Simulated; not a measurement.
All values below come from frozen-core CCSD(T)/cc-pVTZ // B3LYP-D3(BJ)/def2-TZVP.

Input for the program:
```yaml
crystal:
  periodic: [false, false, false]
  atoms:
    - { symbol: Al, position_ang: [-0.000828, 0.549314, -0.000001] }
    - { symbol: H, position_ang: [-1.370027, -0.276724, 0.000005] }
    - { symbol: H, position_ang: [1.370854, -0.272591, -0.000004] }
basis:
  gaussian: { orbitals: cc-pVTZ }
correlation:
  method: ccsd_t
magnetization:
  spin_polarized: true
  initial_magnetization: 1
```

Output:

```
Functional definition: HF
367 factors; integrals over basis functions are off by at most 7.9e-4 eV
mean field evaluation 1: about -6612.6576 eV, gradient 6.3e0 eV
mean field evaluation 2: about -6612.6612 eV, gradient 6.3e0 eV
mean field evaluation 4: about -6613.3463 eV, gradient 6.8e-1 eV
mean field evaluation 8: about -6613.3600 eV, gradient 4.1e-3 eV
mean field evaluation 16: about -6613.3524 eV, gradient 2.9e-1 eV
mean field evaluation 32: about -6611.2226 eV, gradient 2.1e0 eV
mean field -6613.35995235 eV, -243.0364955527 hartree, gradient 1.0e-6 eV, S^2 0.754291; 1 other end points of the search recorded, 0 dependent functions left out
determinant -6613.35995235 eV, -243.0364955527 hartree, with singles and doubles -6615.80181118 eV, -243.1262322093 hartree
determinant -6611.35548007 eV, -242.9628325549 hartree, with singles and doubles -6614.01599371 eV, -243.0606046279 hartree
5 core orbitals not correlated
reference -6613.35995235 eV, -243.0364955527 hartree; 3, 2 occupied and 54, 55 virtual orbitals, 367 factors
second order -1.84893818 eV of doubles, -0.00000000 eV of singles
cycle   1  -2.35460190 eV  change   -1.8e-1 eV  update   1.8e-2
cycle   2  -2.35942674 eV  change   -4.8e-3 eV  update   5.3e-3
cycle   3  -2.36263295 eV  change   -3.2e-3 eV  update   2.2e-3
cycle   4  -2.36379146 eV  change   -1.2e-3 eV  update   6.5e-4
cycle   5  -2.36395289 eV  change   -1.6e-4 eV  update   2.2e-4
cycle   6  -2.36398370 eV  change   -3.1e-5 eV  update   9.0e-5
cycle   7  -2.36401142 eV  change   -2.8e-5 eV  update   3.1e-5
cycle   8  -2.36401307 eV  change   -1.6e-6 eV  update   9.4e-6
cycle   9  -2.36401197 eV  change    1.1e-6 eV  update   2.9e-6
perturbative correction -0.04130967 eV, -0.0015181025 hartree
Total energy: -6615.76527400 eV, -243.1248894928 hartree
```

Cost: about 2.5 core-seconds (a rough figure).
